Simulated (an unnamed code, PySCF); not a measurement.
Gas-phase reaction (SMILES): Cc1cccc(C)n1 + 7 C (CH4) + N (NH3) -> 2 C=C (C2H4) [ethene] + C=N (CH3N) + 4 CC (C2H6) [ethane] + CN (CH5N) [methanamine]; bond separation energy.

Each molecule is optimised on its own at B3LYP-D3(BJ)/def2-TZVP (unnamed code). Correlated levels leave the core frozen unless marked. Spin-orbit coupling is left out. Non-relativistic. CBS marks a two-point X^-3 extrapolation of the correlation energy; Hartree-Fock from the larger set. [CCSD(T)-MP2]/basis is that difference in the basis named. Unstable Hartree-Fock reference: Cc1cccc(C)n1. Thermal terms are rigid-rotor harmonic-oscillator values from B3LYP-D3(BJ) frequencies (unnamed code or PySCF) at 298.15 K and 1 atm. 1 Eh = 627.5095 kcal/mol.

```
species       E, RI-MP2/CBS(cc-pVTZ,cc-pVQZ)+[CCSD(T)-MP2]/cc-pVTZ (unnamed code) (Eh)  E, PBE-D3(BJ)/def2-TZVPD (unnamed code + dftd3) (Eh)  H - E (Eh)
------------  ------------------------------------------------------------------  ----------------------------------------------  ----------
Cc1cccc(C)n1                                                          -326.48924                                      -326.62913     0.15187
C (CH4)                                                                -40.46125                                       -40.46420     0.04840
C=C (C2H4)                                                             -78.47961                                       -78.50286     0.05494
C=N (CH3N)                                                             -94.52169                                       -94.54822     0.04365
CC (C2H6)                                                              -79.71807                                       -79.73427     0.07887
CN (CH5N)                                                              -95.75026                                       -95.76899     0.06816
N (NH3)                                                                -56.50668                                       -56.51114     0.03799
```

### Question
Work out ΔE and ΔH at 298.15 K at the first level, then ΔH at the second.

### Answer

1. ΔE = [2×(-78.47961) + (-94.52169) + 4×(-79.71807) + (-95.75026)] - [(-326.48924) + 7×(-40.46125) + (-56.50668)] = 0.12122 Eh = 76.1 kcal/mol at RI-MP2/CBS(cc-pVTZ,cc-pVQZ)+[CCSD(T)-MP2]/cc-pVTZ.
2. The terms H - E add up to 0.00851 Eh, so ΔH = (0.12122 + (0.00851))×627.5095 = 81.4 kcal/mol.
3. At PBE-D3(BJ)/def2-TZVPD the same steps give ΔE = 81.4 and ΔH = 86.7 kcal/mol, a shift of +5.3 from the first level.
4. Tabulated enthalpies of formation (Cc1cccc(C)n1 13.9 kcal/mol, CRC Handbook; C (CH4) -17.8 kcal/mol, ATcT 1.112; C=C (C2H4) 12.6 kcal/mol, ATcT 1.112; C=N (CH3N) 21.2 kcal/mol, ATcT 1.112; CC (C2H6) -20.0 kcal/mol, ATcT 1.112; CN (CH5N) -5.0 kcal/mol, ATcT 1.112; N (NH3) -10.9 kcal/mol, ATcT 1.112) give ΔH = 83.0, so the errors are -1.6 and +3.7 kcal/mol; the tables hold anharmonic motion, scalar relativity, which both levels lack, and core correlation, which the frozen-core level lacks. G2/97 and CRC values are older and not checked against later work.
